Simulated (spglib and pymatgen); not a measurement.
Space group Imma (No. 74); a = 7.432 Å, b = 7.498 Å, c = 10.581 Å, α = β = γ = 90.00°

| atom | site | symmetry | x | y | z |
|---|---|---|---|---|---|
| Cs | 4e | mm2 | 0.0000 | 0.7500 | 0.1260 |
| Nb | 4b | 2/m.. | 0.0000 | 0.0000 | 0.5000 |
| W | 4c | .2/m. | 0.2500 | 0.2500 | 0.2500 |
| O | 4e | mm2 | 0.0000 | 0.2500 | 0.1905 |
| O | 4e | mm2 | 0.0000 | 0.2500 | 0.5617 |
| O | 16j | 1 | 0.3106 | 0.0681 | 0.1277 |

Q: Which reflections appear in the electron diffraction pattern down [011]?

A: one of each Friedel pair, out to 0.65 1/Å (kinematic intensities, thin crystal, no double diffraction; above 0.5 % of the strongest):

| hkl | g (1/Å) | d (Å) | I (%) |
|---|---|---|---|
| 0 1 -1 | 0.163 | 6.118 | 11 |
| 200 | 0.269 | 3.716 | 10.0 |
| 2 1 -1 | 0.315 | 3.176 | 70 |
| 2 -1 1 | 0.315 | 3.176 | 70 |
| 0 2 -2 | 0.327 | 3.059 | 68 |
| 2 2 -2 | 0.423 | 2.362 | 0.7 |
| 2 -2 2 | 0.423 | 2.362 | 0.7 |
| 0 3 -3 | 0.490 | 2.039 | 74 |
| 400 | 0.538 | 1.858 | 100 |
| 2 3 -3 | 0.559 | 1.788 | 2.0 |
| 2 -3 3 | 0.559 | 1.788 | 2.0 |
| 4 1 -1 | 0.563 | 1.778 | 2.1 |
| 4 -1 1 | 0.563 | 1.778 | 2.1 |
| 4 2 -2 | 0.630 | 1.588 | 23 |
| 4 -2 2 | 0.630 | 1.588 | 23 |
| 0 4 -4 | 0.654 | 1.529 | 6.3 |

Structure: Materials Project mp-1225952, relaxed with DFT. (spglib and pymatgen; tolerance 0.01 Å.)
